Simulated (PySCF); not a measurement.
Gas-phase reaction: 2 SnH₂ + 3 C₃H₇ (n-propyl) ⇌ 2 Sn(CH₃)₄ + CH

Method: PySCF energies plus ideal-gas RRHO corrections (1 bar). † marks an energy on the PBE0/def2-TZVP geometry and frequencies; other levels use their own. Open shells (unrestricted): C₃H₇ (n-propyl) (multiplicity 2), CH (multiplicity 2); the rest are closed-shell singlets. Spin-orbit splitting is ignored; it lowers the true energy and changes the entropy of CH. Sn: scalar-relativistic def2 core potential, no spin-orbit coupling. SnH₂: computed as isolated molecules; such fragments, hydroxides, amides, oligomers or adducts are transient or little studied in the gas. Warning, spin contamination: CH (PBE/def2-SVP, PBE/def2-TZVP†, r2SCAN/def2-TZVP†, LDA/def2-TZVP†).

LDA/def2-TZVP† gives ΔH°(298 K) = -170 kJ.

Problem. What do PBE/def2-TZVP†, r2SCAN/def2-TZVP†, PBE/def2-SVP give?

Solution. PBE/def2-TZVP†: -128 kJ; r2SCAN/def2-TZVP†: -144 kJ; PBE/def2-SVP: -66 kJ. For scale, ΔH°(298 K) is -170 kJ at this level, -203 kJ at ωB97M-V/def2-TZVP†, and runs from -223 to 421 kJ over the 12 levels computed.
